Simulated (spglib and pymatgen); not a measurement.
Total pair distribution g(r) of the ideal crystal, all pairs weighted alike, broadened by a Gaussian of σ = 0.08 Å:

(r (Å), g(r)): (2.2, 0.00); (2.3, 0.03); (2.4, 0.68); (2.5, 3.48); (2.6, 3.81); (2.7, 1.51); (2.8, 1.83); (2.9, 1.02); (3.0, 0.14); (3.1, 0.35); (3.2, 1.70); (3.3, 2.23); (3.4, 2.52); (3.5, 1.83); (3.6, 0.32); (3.7, 0.02); (3.8, 0.16); (3.9, 0.76); (4.0, 0.75); (4.1, 0.16); (4.2, 0.01); (4.3, 0.00); (4.4, 0.00); (4.5, 0.04); (4.6, 0.63); (4.7, 2.59); (4.8, 3.20); (4.9, 1.95); (5.0, 0.99); (5.1, 1.76); (5.2, 1.72); (5.3, 1.06); (5.4, 0.27); (5.5, 0.34); (5.6, 1.24); (5.7, 0.97); (5.8, 0.16); (5.9, 0.01); (6.0, 0.24)

Task: Which structure gives this pair distribution?
A) LaSi2Pt, Cmcm (No. 63), a = 4.3497 Å, b = 16.9155 Å, c = 4.2733 Å, α = β = γ = 90.00°
B) TiAlPt, P6₃/mmc (No. 194), a = b = 4.4168 Å, c = 5.4077 Å, α = β = 90.00°, γ = 120.00°
C) LaAl2Pt3, P6/mmm (No. 191), a = b = 5.6370 Å, c = 3.9527 Å, α = β = 90.00°, γ = 120.00°

Result: C, LaAl2Pt3, P6/mmm (No. 191), a = b = 5.6370 Å, c = 3.9527 Å, α = β = 90.00°, γ = 120.00°

Other candidates: TiAlPt, DFT-relaxed, Materials Project mp-570713; LaSi2Pt, DFT-relaxed, Materials Project mp-4283.

The structure is the DFT-relaxed one (GGA, GGA+U or r2SCAN) of Materials Project entry mp-1222903. Worked out with spglib and pymatgen to 0.01 Å.
